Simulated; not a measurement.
Slip systems of ZrC (rock salt). Tilted periodic cells with one fault, atoms relaxed along the normal alone, height of the stack held; peaks read from 12 or 18 points a line.

Candidates: {110}, gap 1.66 Å, along 1/2<110>; {111}, gap 1.36 Å, along 1/2<110>; {100}, gap 2.35 Å, along <100>; {100}, gap 2.35 Å, along 1/2<110>. Spin-orbit coupling is left out.

Q: Rank these by highest fault energy (lowest first), as PBE gives it.

A: {110}, gap 1.66 Å, along 1/2<110> (2.3 J/m²), {100}, gap 2.35 Å, along 1/2<110> (2.9 J/m²), {111}, gap 1.36 Å, along 1/2<110> (3.4 J/m²), {100}, gap 2.35 Å, along <100> (5.5 J/m²)
